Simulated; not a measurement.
Species: C2H5NO, SMILES `N=CCO` (charge 0, multiplicity 1).

Question: Give a relaxed geometry from B3LYP-D3(BJ)/def2-TZVP run with an electronic-structure code.

Answer: Several could match; the one computed here: the end point of this relaxation (other conformers can exist; outside a Z-matrix the atoms follow the SMILES, hydrogens last).
Cartesian coordinates (Å) in one orientation:
```xyz
9

N      0.675     1.283    -0.369
C      0.653     0.024    -0.487
C     -0.526    -0.740     0.034
O     -1.494     0.092     0.611
H      1.517     1.705    -0.754
H      1.449    -0.567    -0.952
H     -0.958    -1.317    -0.797
H     -0.164    -1.477     0.766
H     -1.151     0.998     0.530
```
